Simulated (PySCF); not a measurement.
Gas-phase reaction: (HBO2)3 + 3 H2O = 3 B(OH)3

Method: PySCF energies plus ideal-gas RRHO corrections (1 bar). S°(298 K) at PBE0/def2-TZVP differs from the NASA 1993 table for (HBO2)3 (+10 J/mol/K); whether the harmonic model or the table's entry is off was not settled. † marks an energy on the PBE0/def2-TZVP geometry and frequencies; other levels use their own. MP2 freezes the core. 6-31G* has spherical d functions here. All species are closed-shell singlets. B3LYP is the form with VWN-RPA correlation. MP2 isn't extrapolated to the basis-set limit; its ΔH°(298 K) is -70.9 kJ in def2-SVP and -42.3 kJ in def2-TZVPP. The harmonic model lacks anharmonicity and excited electronic states, which grow with temperature; levels with a mode under 35 cm⁻¹ are left out. Internal rotation in (HBO2)3, B(OH)3 is treated as a harmonic vibration of one conformer, which makes the entropy rough.

ΔH° and ΔS° at 298 K: B3LYP/6-31G* -61 kJ, -113 J/K; HF/6-31G* -52 kJ, -114 J/K; MP2/def2-TZVPP† -42 kJ, -113 J/K; LDA/def2-TZVP† -72 kJ, -113 J/K; ωB97X-V/def2-TZVP† -53 kJ, -113 J/K.

Task: With the heat capacities included, give log10 K (1 bar) at 600, 1200, 1600, 1800, 2500 K from B3LYP/6-31G*, HF/6-31G*, MP2/def2-TZVPP†, LDA/def2-TZVP†, ωB97X-V/def2-TZVP†.

Result: 
| T (K) | B3LYP/6-31G* | HF/6-31G* | MP2/def2-TZVPP† | LDA/def2-TZVP† | ωB97X-V/def2-TZVP† |
|---|---|---|---|---|---|
| 600 | -0.7 | -1.5 | -2.3 | 0.3 | -1.3 |
| 1200 | -3.2 | -3.7 | -4.0 | -2.7 | -3.5 |
| 1600 | -3.7 | -4.2 | -4.3 | -3.3 | -4.0 |
| 1800 | -3.9 | -4.3 | -4.4 | -3.5 | -4.1 |
| 2500 | -4.2 | -4.5 | -4.6 | -3.9 | -4.3 |
